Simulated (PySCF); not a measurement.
Gas-phase reaction: 2 SnO + 5 F2 ⇌ 2 SnF3 + 2 F2O

Method: PySCF energies plus ideal-gas RRHO corrections (1 bar). † marks an energy on the PBE0/def2-TZVP geometry and frequencies. MP2 and CCSD(T) freeze the core. Open shells (unrestricted): SnF3 (multiplicity 2); the rest are closed-shell singlets. Sn: scalar-relativistic def2 core potential, no spin-orbit coupling. SnF3: computed as isolated molecules; such fragments, hydroxides, amides, oligomers or adducts are transient or little studied in the gas. MP2 isn't extrapolated to the basis-set limit; its ΔH°(298 K) is -1358.7 kJ in def2-SVP and -1361.8 kJ in def2-TZVPP. CCSD(T) isn't extrapolated to the basis-set limit; its ΔH°(298 K) is -1297.2 kJ in def2-SVP and -1353.0 kJ in def2-TZVPP. The harmonic model lacks anharmonicity and excited electronic states, which grow with temperature; levels with a mode under 35 cm⁻¹ are left out. Warning, large T1 diagnostic: SnO (CCSD(T)/def2-TZVPP†).

```json
[
 {"level": "BLYP/def2-TZVP†", "ΔE electronic, kJ": "-1337", "ΔH°(298 K), kJ": "-1330", "ΔS°(298 K), J/K": "-350", "ΔG°(800 K), kJ": "-1055"},
 {"level": "CCSD(T)/def2-TZVPP†", "ΔE electronic, kJ": "-1360", "ΔH°(298 K), kJ": "-1353", "ΔS°(298 K), J/K": "-350", "ΔG°(800 K), kJ": "-1078"},
 {"level": "HF/def2-TZVP†", "ΔE electronic, kJ": "-1660", "ΔH°(298 K), kJ": "-1653", "ΔS°(298 K), J/K": "-350", "ΔG°(800 K), kJ": "-1378"},
 {"level": "MP2/def2-SVP†", "ΔE electronic, kJ": "-1366", "ΔH°(298 K), kJ": "-1359", "ΔS°(298 K), J/K": "-350", "ΔG°(800 K), kJ": "-1083"},
 {"level": "PBE/def2-TZVP†", "ΔE electronic, kJ": "-1391", "ΔH°(298 K), kJ": "-1384", "ΔS°(298 K), J/K": "-350", "ΔG°(800 K), kJ": "-1109"},
 {"level": "r2SCAN/def2-TZVP†", "ΔE electronic, kJ": "-1497", "ΔH°(298 K), kJ": "-1490", "ΔS°(298 K), J/K": "-350", "ΔG°(800 K), kJ": "-1214"},
 {"level": "LDA/def2-TZVP†", "ΔE electronic, kJ": "-1498", "ΔH°(298 K), kJ": "-1491", "ΔS°(298 K), J/K": "-350", "ΔG°(800 K), kJ": "-1216"},
 {"level": "ωB97M-V/def2-TZVP†", "ΔE electronic, kJ": "-1471", "ΔH°(298 K), kJ": "-1464", "ΔS°(298 K), J/K": "-350", "ΔG°(800 K), kJ": "-1188"}
]
```
ΔH° is lowest at HF/def2-TZVP† and highest at BLYP/def2-TZVP†. No reference value is set beside these.
